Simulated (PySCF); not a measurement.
Molecule: Si$_{2}$H$_{4}$, net charge -1, doublet state. SMILES of the parent species: [SiH2]=[SiH2]
Structure (B3LYP-D3(BJ)/def2-TZVP (unnamed code) minimum search):
```
Si
H 1 1.5210
H 1 1.5210 2 99.10
Si 1 2.3435 2 105.33 3 -108.76
H 4 1.5210 1 105.33 2 180.00
H 4 1.5210 5 99.10 1 -108.76
```
Charge -1, spin multiplicity 2.

Dispersion corrections to the total energy (kcal/mol) from the dftd3 and dftd4 libraries through PySCF: D3(BJ) without and D4 with the three-body term, each with the damping fitted for the functional named.

| functional | D3(BJ) | D4 |
|---|---|---|
| PW6B95 | -1.80 | -3.28 |
| TPSS | -3.62 | -5.20 |
| BP86 | -5.11 | -5.25 |
| HSE06 | ___ | -3.05 |
| HF | ___ | -13.44 |
| revPBE | -6.69 | -11.13 |
| B2PLYP | ___ | -2.67 |

Question: Some entries are withheld; supply them.

Answer: 
- HSE06, D3(BJ): -2.08
- HF, D3(BJ): -25.14
- B2PLYP, D3(BJ): -2.74
